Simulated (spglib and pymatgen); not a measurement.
Space group F-43m (No. 216); a = b = c = 7.746 Å, α = β = γ = 90.00°

| atom | site | symmetry | x | y | z |
|---|---|---|---|---|---|
| Zn | 4c | -43m | 0.2500 | 0.2500 | 0.2500 |
| S | 4a | -43m | 0.0000 | 0.0000 | 0.0000 |
| O | 16e | .3m | 0.1083 | 0.1083 | 0.1083 |

Task: Which lines does a powder of this crystal give with neutron radiation (λ = 1.5401 Å)?

Result: Simulated powder pattern, neutron, λ = 1.5401 Å (kinematic, ideal powder, no thermal factors, coherent scattering alone; the 30 strongest lines at most, above 1 %, up to 2θ = 90°):

```json
[
 {"2θ (°)": "19.83", "d (Å)": "4.472", "I/Imax (%)": "100", "hkl": "(111)"},
 {"2θ (°)": "32.66", "d (Å)": "2.738", "I/Imax (%)": "16", "hkl": "(220)"},
 {"2θ (°)": "38.50", "d (Å)": "2.335", "I/Imax (%)": "5.0", "hkl": "(311)"},
 {"2θ (°)": "40.29", "d (Å)": "2.236", "I/Imax (%)": "39", "hkl": "(222)"},
 {"2θ (°)": "46.87", "d (Å)": "1.936", "I/Imax (%)": "7.6", "hkl": "(400)"},
 {"2θ (°)": "51.36", "d (Å)": "1.777", "I/Imax (%)": "55", "hkl": "(331)"},
 {"2θ (°)": "52.80", "d (Å)": "1.732", "I/Imax (%)": "8.1", "hkl": "(420)"},
 {"2θ (°)": "58.29", "d (Å)": "1.581", "I/Imax (%)": "18", "hkl": "(422)"},
 {"2θ (°)": "62.21", "d (Å)": "1.491", "I/Imax (%)": "20", "hkl": "(511)+(333)"},
 {"2θ (°)": "68.44", "d (Å)": "1.369", "I/Imax (%)": "41", "hkl": "(440)"},
 {"2θ (°)": "72.05", "d (Å)": "1.309", "I/Imax (%)": "39", "hkl": "(531)"},
 {"2θ (°)": "73.24", "d (Å)": "1.291", "I/Imax (%)": "8.0", "hkl": "(600)+(442)"},
 {"2θ (°)": "77.92", "d (Å)": "1.225", "I/Imax (%)": "2.9", "hkl": "(620)"},
 {"2θ (°)": "82.52", "d (Å)": "1.168", "I/Imax (%)": "28", "hkl": "(622)"},
 {"2θ (°)": "87.07", "d (Å)": "1.118", "I/Imax (%)": "2.3", "hkl": "(444)"}
]
```

Coordinates from mp-545756 of the Materials Project (computed, not measured). By spglib and pymatgen, symprec 0.01 Å.
